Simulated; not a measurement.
Worked example: self-consistent single point of ZnSe (F-43m, 2 atoms in the cell) in the unnamed code.

Method of the run: PBE, PAW files (plane waves; the unnamed code).

```
CELL_PARAMETERS angstrom
      0.00000     2.83244     2.83244
      2.83244     0.00000     2.83244
      2.83244     2.83244     0.00000
ATOMIC_POSITIONS crystal
  Zn 0.00000 0.00000 0.00000
  Se 0.75000 0.75000 0.75000
```

Reference input (self-consistent single point, DFT, PBE, plane waves, PAW files): basis.ecutwfc = 420 eV; kpoints.mp_grid.grid = 5 5 5; hamiltonian.xc = pbe; hamiltonian.pseudopotentials = {kind: paw} (the program's default PAW files); scf.occupations.method = fixed. This run's input differs from it in these lines:

Input for the unnamed code:
```diff
@@ -15,3 +15,6 @@
   xc: pbe
-  pseudopotentials: { paw: { folder: ./paw }, kind: paw }
+  pseudopotentials: { paw: { folder: ./paw }, kind: paw_fr }
+magnetization:
+  noncollinear: true
+  spin_orbit: false
 scf:
```

Output, abridged:

```
SCF iter   1: F=—  HF=-8789.850438 eV  |F-HF|=—  |Δ(HF+E_count)|=         —  Δρ=6.17e-2  dr2=1.05e0  dr2_m=0.00e0 (ungated)  ethr=3.10e-3  |M|=0.00e0 ∫|m|=0.00e0 μB  |m|>n=0.0e0 m-floor=0.0e0 τ_xc=0.0e0  β_m=0.30  ⟨swp⟩=4.7  Hψ=1396  notcnv=0  defer=36
all-band conjugate gradients solve this SCF's bands
preconditioner: auto → none
   [... lines left out ...]
SCF iter   7: F=—  HF=-8789.518727 eV  |F-HF|=—  |Δ(HF+E_count)|=   1.74e-8  Δρ=1.24e-5  dr2=5.68e-8  dr2_m=0.00e0 (ungated)  ethr=3.57e-10  |M|=0.00e0 ∫|m|=0.00e0 μB  |m|>n=0.0e0 m-floor=0.0e0 τ_xc=0.0e0  β_m=0.72  ⟨swp⟩=8.5  Hψ=2139  notcnv=0
SCF iter   8: F=-8789.518727 eV  HF=-8789.518727 eV  |F-HF|=1.26e-9  |Δ(HF+E_count)|=   4.56e-9  Δρ=1.95e-6  dr2=1.49e-9  dr2_m=0.00e0 (ungated)  ethr=2.03e-10  |M|=0.00e0 ∫|m|=0.00e0 μB  |m|>n=0.0e0 m-floor=0.0e0 τ_xc=0.0e0  ⟨swp⟩=3.1  Hψ=1428  notcnv=0
SCF 1 converged in 8 iterations: F = -8789.518727 eV  dr2 = 1.49e-9
Magnetization: |M| = 0.0000 μB,  M = (+0.0000, +0.0000, +0.0000) μB
Absolute magnetization: 0.0000 μB (∫|m|)
  site 0: m = (+0.0000, +0.0000, +0.0000) μB, |m| = 0.0000 μB  (R = 1.01 Å)
  site 1: m = (+0.0000, +0.0000, +0.0000) μB, |m| = 0.0000 μB  (R = 1.01 Å)
Free energy (F): -8789.518727 eV
Internal energy: -8789.518727 eV  (E = F + TS)
E sigma→0 (E₀):  -8789.518727 eV
Fermi energy:    6.570835 eV
--- Forces (eV/Å), atoms counted from 1 ---
  atom   1  Zn    -0.00000000     0.00000000     0.00000000
  atom   2  Se     0.00000000    -0.00000000     0.00000000
--- Stress (GPa, compression-positive) ---
        2.289240      -0.000000      -0.000000
       -0.000000       2.289240       0.000000
       -0.000000       0.000000       2.289240
  P = ⅓ Tr σ = 2.2892 GPa (22.892 kbar)
  The stress holds the Pulay correction. Without it, at fixed plane waves, as pw.x and ABINIT print it: P = 2.2239 GPa
```

The run converged in 8 iterations. Against the reference run the pressure stays at 2.29 GPa and the gap on the mesh stays at 1.286 eV.

The starting cell comes from a database of computed structures (which also holds hypothetical and non-ambient phases and stackings), without a prior relaxation at this level. The unnamed code's pressure includes its estimate of the finite-basis (Pulay) stress.
